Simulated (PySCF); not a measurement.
Gas-phase reaction: SnH4 + F2 = SnH2F2 + 2 H

Energies from PySCF, thermal terms from the rigid-rotor harmonic-oscillator model, ideal gas at 1 bar. † marks an energy on the PBE0/def2-TZVP geometry and frequencies. MP2 freezes the core. Open shells (unrestricted): H (multiplicity 2); the rest are closed-shell singlets. Sn: scalar-relativistic def2 core potential, no spin-orbit coupling. SnH2F2: computed as isolated molecules; such fragments, hydroxides, amides, oligomers or adducts are transient or little studied in the gas. MP2 isn't extrapolated to the basis-set limit; its ΔH°(298 K) is -243.6 kJ in def2-SVP and -245.1 kJ in def2-TZVPP. The harmonic model lacks anharmonicity and excited electronic states, which grow with temperature; levels with a mode under 35 cm⁻¹ are left out.

ΔH° and ΔS° at 298 K: HF/def2-TZVP† -337 kJ, 91 J/K; M06-2X/def2-TZVP† -248 kJ, 91 J/K; MP2/def2-SVP† -244 kJ, 91 J/K; MP2/def2-TZVPP† -245 kJ, 91 J/K.

Question: With the heat capacities included, give log10 K (1 bar) at 500, 1000, 1200, 1400, 1800 K from HF/def2-TZVP†, M06-2X/def2-TZVP†, MP2/def2-SVP†, MP2/def2-TZVPP†.

Answer: 
```json
[
 {"T (K)": "500", "HF/def2-TZVP†": "40.1", "M06-2X/def2-TZVP†": "30.8", "MP2/def2-SVP†": "30.4", "MP2/def2-TZVPP†": "30.5"},
 {"T (K)": "1000", "HF/def2-TZVP†": "23.0", "M06-2X/def2-TZVP†": "18.4", "MP2/def2-SVP†": "18.1", "MP2/def2-TZVPP†": "18.2"},
 {"T (K)": "1200", "HF/def2-TZVP†": "20.2", "M06-2X/def2-TZVP†": "16.3", "MP2/def2-SVP†": "16.2", "MP2/def2-TZVPP†": "16.2"},
 {"T (K)": "1400", "HF/def2-TZVP†": "18.2", "M06-2X/def2-TZVP†": "14.9", "MP2/def2-SVP†": "14.8", "MP2/def2-TZVPP†": "14.8"},
 {"T (K)": "1800", "HF/def2-TZVP†": "15.6", "M06-2X/def2-TZVP†": "13.0", "MP2/def2-SVP†": "12.9", "MP2/def2-TZVPP†": "13.0"}
]
```
